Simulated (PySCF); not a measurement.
Gas-phase reaction: 2 Ga(CH₃)₂Cl ⇌ 2 GaH₃ + C₂H₆ + 2 C + 2 Cl

Method: PySCF energies plus ideal-gas RRHO corrections (1 bar). † marks an energy on the PBE0/def2-TZVP geometry and frequencies; other levels use their own. MP2 freezes the core. 6-31G* has spherical d functions here. Open shells (unrestricted): C (multiplicity 3), Cl (multiplicity 2); the rest are closed-shell singlets. Spin-orbit splitting is ignored; it lowers the true energy and changes the entropy of C, Cl. Ga: all electrons, no relativistic terms. Ga(CH₃)₂Cl, GaH₃: computed as isolated molecules; such fragments, hydroxides, amides, oligomers or adducts are transient or little studied in the gas. MP2 isn't extrapolated to the basis-set limit.

MP2/def2-TZVPP† gives ΔH°(298 K) = 2311 kJ.

Question: What do r2SCAN/def2-TZVP†, HF/def2-TZVP†, HF/6-31G* give?

Answer: r2SCAN/def2-TZVP†: 2274 kJ; HF/def2-TZVP†: 1662 kJ; HF/6-31G*: 1637 kJ. For scale, ΔH°(298 K) is 2311 kJ at this level, 2251 kJ at ωB97M-V/def2-TZVP†, and runs from 1637 to 2614 kJ over the 18 levels computed.
